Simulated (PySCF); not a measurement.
Gas-phase reaction: 2 AlCH3 + H2 = AlH(CH3)2 + AlH

Computed with PySCF and rigid-rotor harmonic-oscillator thermochemistry at 1 bar. † marks an energy on the PBE0/def2-TZVP geometry and frequencies. CCSD(T) freezes the core. All species are closed-shell singlets. Methyl groups turn as free rotors in AlH(CH3)2. AlCH3, AlH(CH3)2: computed as isolated molecules; such fragments, hydroxides, amides, oligomers or adducts are transient or little studied in the gas. CCSD(T) isn't extrapolated to the basis-set limit; its ΔH°(298 K) is -105.5 kJ in def2-SVP and -106.4 kJ in def2-TZVPP. The harmonic model lacks anharmonicity and excited electronic states, which grow with temperature; levels with a mode under 35 cm⁻¹ are left out.

ΔH° and ΔS° at 298 K: BLYP/def2-TZVP† -91 kJ, -112 J/K; CCSD(T)/def2-SVP† -105 kJ, -112 J/K; HF/def2-TZVP† -121 kJ, -112 J/K.

### Question
With the heat capacities included, give log10 K (1 bar) at 500, 1000, 1400, 2000, 2500 K from BLYP/def2-TZVP†, CCSD(T)/def2-SVP†, HF/def2-TZVP†.

### Answer
| T (K) | BLYP/def2-TZVP† | CCSD(T)/def2-SVP† | HF/def2-TZVP† |
|---|---|---|---|
| 500 | 3.6 | 5.1 | 6.7 |
| 1000 | -1.3 | -0.5 | 0.3 |
| 1400 | -2.6 | -2.1 | -1.5 |
| 2000 | -3.6 | -3.2 | -2.8 |
| 2500 | -4.0 | -3.7 | -3.4 |
